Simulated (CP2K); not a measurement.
CP2K 2026.2, DFT, PBE, Gaussian and plane waves, DZVP-MOLOPT bases, GTH-PBE potentials: C, long cell, atoms displaced (from the phase in space group 191, mp-1040425), 4 atoms. Basis and mesh were picked for this test and aren't claimed converged.

- cell = 2.47, 2.47, 40.00 Å; 90, 90, 120°
- distance to the nearest atom = 1.37 to 1.39 Å
- task = scf
- basis = C=DZVP-MOLOPT-SR-GTH-q4
- GLOBAL/RUN_TYPE = ENERGY_FORCE
- GLOBAL/PRINT_LEVEL = LOW
- QS/METHOD = GPW
- QS/EPS_DEFAULT = 1e-12
- MGRID/CUTOFF = 400 Ry
- MGRID/REL_CUTOFF = 50 Ry
- SCF/SCF_GUESS = ATOMIC
- SCF/EPS_SCF = 1e-06
- SCF/MAX_SCF = 150
- SCF/DIAGONALIZATION/ALGORITHM = STANDARD
- SCF/ADDED_MOS = 6
- SCF/SMEAR/METHOD = FERMI_DIRAC
- SCF/SMEAR/ELECTRONIC_TEMPERATURE = [K] 300
- KPOINTS/SCHEME = MONKHORST-PACK 6 6 1
- KPOINTS/GAMMA_CENTERED = T
- GLOBAL/PREFERRED_DIAG_LIBRARY = ELPA (default)
- MGRID/NGRIDS = 4 (default)
- basis functions = 52

Settings of this run: SCF/MIXING/METHOD = KERKER_MIXING, SCF/MIXING/ALPHA = 0.4, SCF/MIXING/NBUFFER = 8, SCF/MIXING/NSKIP = 0, SCF/MIXING/BETA = 0.5, SCF/MIXING/NMIXING = 2; 2 ranks.

| step | method | convergence | change of energy (Ha) |
|---|---|---|---|
| 1 | NoMix/Diag. | 0.92450477 | -2.26E+01 |
| 2 | Kerker/Diag. | 0.01537883 | 5.66E-01 |
| 3 | Kerker/Diag. | 0.00794573 | -3.69E-01 |
| 4 | Kerker/Diag. | 0.00412937 | -1.82E-01 |
| 5 | Kerker/Diag. | 0.00215753 | -8.86E-02 |
| 6 | Kerker/Diag. | 0.00113431 | -4.27E-02 |
| 7 | Kerker/Diag. | 0.00059993 | -2.03E-02 |
| 8 | Kerker/Diag. | 0.00031964 | -9.47E-03 |
| 9 | Kerker/Diag. | 0.00017196 | -4.31E-03 |
| 10 | Kerker/Diag. | 0.00009374 | -1.89E-03 |
| 11 | Kerker/Diag. | 0.00005209 | -7.94E-04 |
| 12 | Kerker/Diag. | 0.00002973 | -3.12E-04 |
| 13 | Kerker/Diag. | 0.00001760 | -1.14E-04 |
| 14 | Kerker/Diag. | 0.00001243 | -4.06E-05 |
| … | … | … | … |
| 22 | Kerker/Diag. | 0.00000395 | -2.82E-05 |
| 23 | Kerker/Diag. | 0.00000361 | -2.70E-05 |
| 24 | Kerker/Diag. | 0.00000334 | -2.56E-05 |
| 25 | Kerker/Diag. | 0.00000309 | -2.41E-05 |
| 26 | Kerker/Diag. | 0.00000286 | -2.26E-05 |
| 27 | Kerker/Diag. | 0.00000265 | -2.11E-05 |
| 28 | Kerker/Diag. | 0.00000245 | -1.97E-05 |
| 29 | Kerker/Diag. | 0.00000228 | -1.84E-05 |
| … | … | … | … |
| 36 | Kerker/Diag. | 0.00000144 | -1.17E-05 |
| 37 | Kerker/Diag. | 0.00000135 | -1.10E-05 |
| 38 | Kerker/Diag. | 0.00000128 | -1.04E-05 |
| 39 | Kerker/Diag. | 0.00000121 | -9.79E-06 |
| 40 | Kerker/Diag. | 0.00000114 | -9.27E-06 |
| 41 | Kerker/Diag. | 0.00000108 | -8.78E-06 |
| 42 | Kerker/Diag. | 0.00000102 | -8.32E-06 |
| 43 | Kerker/Diag. | 0.00000097 | -7.90E-06 |

It converged after 43 SCF steps.

Question: Which change of one setting makes this cycle converge in far fewer steps?

Answer: Several could match; the one computed here: SCF/MIXING/METHOD = BROYDEN_MIXING (15 SCF steps) or SCF/MIXING/METHOD = PULAY_MIXING (15 SCF steps), all else kept. With more settings changed, the fewest of all runs of this system: SCF/MIXING/METHOD = DIRECT_P_MIXING, SCF/MIXING/NBUFFER = not set (11). The first change moves the result by: energy under 0.001 meV/atom, forces (largest component) 1.9 meV/Å. Counts are of single runs.
